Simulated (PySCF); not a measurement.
A small calculation by hand: chemical shift, span and skew from a shielding tensor

C₃H₈ClFSi, SMILES [Si@H](C)(CCCl)F. Atoms are numbered in the order given.

```xyz
14

C      2.7516    -0.6638     0.5478
Si     1.1207    -0.0068    -0.0766
F      0.9759     1.5291     0.4609
C     -0.3062    -1.0372     0.5948
C     -1.5535    -1.0318    -0.2781
Cl    -2.1132     0.6418    -0.5872
H      2.7594    -0.7099     1.6488
H      3.5863    -0.0205     0.2279
H      2.9365    -1.6796     0.1610
H      1.0811     0.0245    -1.5649
H     -0.5499    -0.6638     1.6043
H      0.0381    -2.0801     0.7178
H     -1.3583    -1.4834    -1.2613
H     -2.3928    -1.5671     0.1873
```

The structure is a stationary point at ωB97X-D3(BJ)/def2-SVP. The structure was generated by enumeration; whether it is a known compound was not checked. One conformer was computed; it need not be the lowest.

GIAO shieldings from HF/pcSseg-1 in PySCF, non-relativistic, no solvent. The symmetric part of the tensor of C1 has the principal values 181.3, 195.0, 197.4 ppm. The same nucleus in TMS has σ = 192.6 ppm at this level (PySCF, at its B3LYP-D3(BJ)/def2-TZVP geometry). Without spin–orbit terms, shifts of atoms bonded to Cl or Br come out too high.

Question: Work out the isotropic shielding, the ¹³C shift against TMS, the span and the skew.

Answer: 
σ(iso) = (σ11 + σ22 + σ33)/3 = 191.2 ppm. δ = σ(ref) − σ(iso) = 192.6 − (191.2) = 1.4 ppm.
Span Ω = σ33 − σ11 = 16.1 ppm. Skew κ = 3(σ(iso) − σ22)/Ω = -0.70. Tumbling in solution averages the tensor to δ; in a static solid the shielding alone would spread this spin-1/2 line over Ω.
